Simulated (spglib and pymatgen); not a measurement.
Given:

```
ScB12
1.0
    0.00000     3.70206     3.70206
    3.70206     0.00000     3.70206
    3.70206     3.70206     0.00000
Sc B
1 12
Direct
  0.00000   0.00000   0.00000
  0.83864   0.16136   0.50000
  0.16136   0.83864   0.50000
  0.50000   0.50000   0.16136
  0.50000   0.50000   0.83864
  0.50000   0.83864   0.16136
  0.50000   0.16136   0.83864
  0.16136   0.50000   0.50000
  0.83864   0.50000   0.50000
  0.16136   0.50000   0.83864
  0.83864   0.50000   0.16136
  0.50000   0.16136   0.50000
  0.50000   0.83864   0.50000
```

Q: Determine the space group and list the independent atoms.

A: Cubic, point group m-3m, Pearson symbol cF52; the primitive cell holds 13 atoms. Sites, in one of the equivalent choices of origin:

Space group Fm-3m (No. 225); a = b = c = 7.404 Å, α = β = γ = 90.00°

```
atom  site  symmetry       x       y       z
----  ----  --------  ------  ------  ------
Sc      4a      m-3m  0.0000  0.0000  0.0000
B      48i      m.m2  0.1693  0.1693  0.5000
```

Structure: Materials Project mp-8772, relaxed with DFT. By spglib and pymatgen, symprec 0.01 Å.
